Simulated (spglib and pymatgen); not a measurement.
Space group P4₂/mnm (No. 136); a = b = 7.021 Å, c = 3.587 Å, α = β = γ = 90.00°

```tsv
atom	site	symmetry	x	y	z
Tm	2b	m.mm	0.0000	0.0000	0.5000
Ni	8i	m..	0.0858	0.3367	0.0000
P	4g	m.2m	0.2809	0.2809	0.5000
```

### Question
Generate every atomic position in the conventional cell.

### Answer
14 atoms, in fractional coordinates:

```csv
atom,x,y,z
Tm,0.0000,0.0000,0.5000
Tm,0.5000,0.5000,0.0000
Ni,0.0858,0.3367,0.0000
Ni,0.1633,0.5858,0.5000
Ni,0.3367,0.0858,0.0000
Ni,0.4142,0.8367,0.5000
Ni,0.5858,0.1633,0.5000
Ni,0.6633,0.9142,0.0000
Ni,0.8367,0.4142,0.5000
Ni,0.9142,0.6633,0.0000
P,0.2191,0.7809,0.0000
P,0.2809,0.2809,0.5000
P,0.7191,0.7191,0.5000
P,0.7809,0.2191,0.0000
```

Structure: Materials Project mp-1104140, relaxed with DFT. Analysis: spglib and pymatgen, 0.01 Å.
